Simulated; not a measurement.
## Quick settings and what they miss: a (100) slab of Si (cut from a parent of space group no. 12; 16 atoms in the cell)

Self-consistent single point.

```xyz
16
Lattice="3.7529 0.0000 0.0000 0.0000 6.1798 0.0000 0.0000 0.0000 25.1033" Properties=species:S:1:pos:R:3 pbc="T T T"
Si     0.0000     4.5875    16.7472
Si     1.8764     0.9380     8.3561
Si     1.8764     3.2190    16.7948
Si     0.0000     2.3065     8.3084
Si     0.0000     5.4704    18.9060
Si     1.8764     0.0551     6.1973
Si     1.8764     2.5323    19.1033
Si     0.0000     2.9931     6.0000
Si     1.8764     5.3832     9.8812
Si     0.0000     0.1423    15.2221
Si     0.0000     4.0147     9.9288
Si     1.8764     1.5108    15.1745
Si     1.8764     0.0863    12.0400
Si     0.0000     5.4392    13.0633
Si     0.0000     3.3280    12.2373
Si     1.8764     2.1975    12.8660
```

Computed with PBEsol, PAW files made with PBE (plane waves).

Base settings: basis.ecutwfc = 420 eV; kpoints.mp_grid.grid = 9 6 1; hamiltonian.xc = pbesol; hamiltonian.pseudopotentials = {kind: paw} (the program's default PAW files); scf.occupations.method = cold; scf.occupations.width = 0.136 eV; efield.axis = 3; efield.dipole_correction = true.

Tight run (finer mesh or higher cutoff; not a proven limit): basis.ecutwfc: 420 eV → 590 eV; kpoints.mp_grid.grid: 9 6 1 → 13 9 1; scf.convergence.dr2_threshold: default (1e-07 eV) → 1e-09 eV. It gave Fermi level (on the code's own zero) 0.92 eV; largest force (vector length) 0.535 eV/Å.

Quick runs, as changes from the base:
- A: the base itself
- B: basis.ecutwfc: 420 eV → 250 eV; kpoints.mp_grid.grid: 9 6 1 → 3 3 1; hamiltonian.xc: pbesol → lda [LDA (PW92)]
- C: basis.ecutwfc: 420 eV → 250 eV; kpoints.mp_grid.grid: 9 6 1 → 1 1 1; scf.convergence.dr2_threshold: default (1e-07 eV) → 0.0001 eV
- D: basis.ecutwfc: 420 eV → 250 eV; kpoints.mp_grid.grid: 9 6 1 → 6 6 1; scf.occupations.method: cold → gaussian; scf.occupations.width: 0.136 eV → 0.5 eV
- E: basis.ecutwfc: 420 eV → 295 eV; kpoints.mp_grid.grid: 9 6 1 → 8 8 1; hamiltonian.xc: pbesol → lda; scf.occupations.width: 0.136 eV → 0.2 eV [LDA (PW92)]
- F: kpoints.mp_grid.grid: 9 6 1 → 4 4 1

Energies are extrapolated to zero smearing width, which holds to low order in the width alone.

Dashes: energy of B, E, another energy zero.

† marks runs with another functional, U, potentials or spin treatment: their distance from the tight run is not a convergence error alone.

The count of work is k-points × plane waves × bands × iterations; it is no time. 

The starting cell comes from a database of computed structures (which also holds hypothetical and non-ambient phases and stackings), without a prior relaxation at this level. The slab is cut from that crystal, and its faces are unrelaxed. Its lattice was rescaled in the plane by a random factor within 2.5 % of one. Spin polarisation is off, though cut faces can carry moments; the slab shows no gap.

| run | energy less tight (meV/atom) | largest miss in a force vector (eV/Å) | count of work / tight |
|---|---|---|---|
| A | -0.4 | 0.014 | 0.28 |
| B† | – | 0.251 | 0.029 |
| C | 1023.8 | 1.267 | 0.0059 |
| D | 23.8 | 0.129 | 0.098 |
| E† | – | 0.137 | 0.21 |
| F | 20.8 | 0.107 | 0.14 |

Among the runs at the tight run's level, the energy misses run from 0.4 to 1023.8 meV/atom.

Keys are those of the program.
